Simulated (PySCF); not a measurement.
Gas-phase reaction: 3 Br2 + 3 BF ⇌ 2 BBr3 + BF3

Energies from PySCF, thermal terms from the rigid-rotor harmonic-oscillator model, ideal gas at 1 bar. † marks an energy on the PBE0/def2-TZVP geometry and frequencies; other levels use their own. 6-31G* has spherical d functions here. All species are closed-shell singlets. B3LYP is the form with VWN-RPA correlation. Br: all electrons, no relativistic terms.

PBE0/def2-SVP† gives ΔH°(298 K) = -1477 kJ.

Problem. What do PBE0/def2-TZVP, PBE/def2-TZVP†, B3LYP/6-31G* give?

Solution. PBE0/def2-TZVP: -1386 kJ; PBE/def2-TZVP†: -1347 kJ; B3LYP/6-31G*: -1338 kJ. For scale, ΔH°(298 K) is -1477 kJ at this level, -1319 kJ at ωB97M-V/def2-TZVP†, and runs from -1506 to -1225 kJ over the 20 levels computed.
